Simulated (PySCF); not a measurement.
SiBr3, SMILES Br[Si](Br)Br, multiplicity 2.

The structure is a stationary point at r2SCAN-D4/def2-SVP.

Computed with PySCF with r2SCAN-D4/def2-SVP.

Frequencies are harmonic and unscaled.

Modes within 1.5 cm⁻¹ of each other (mostly degenerate sets) share a row, with their intensities summed.

```json
[
 {"mode": "1–2", "ν (cm⁻¹)": "99", "IR (km/mol)": "0.6", "moving atoms (share of kinetic energy)": "Br 94 %"},
 {"mode": "3", "ν (cm⁻¹)": "157", "IR (km/mol)": "1.0", "moving atoms (share of kinetic energy)": "Br 77 %, Si 23 %"},
 {"mode": "4", "ν (cm⁻¹)": "341", "IR (km/mol)": "11.9", "moving atoms (share of kinetic energy)": "Si 67 %, Br 33 %"},
 {"mode": "5–6", "ν (cm⁻¹)": "467", "IR (km/mol)": "274.6", "moving atoms (share of kinetic energy)": "Si 81 %, Br 19 %"}
]
```
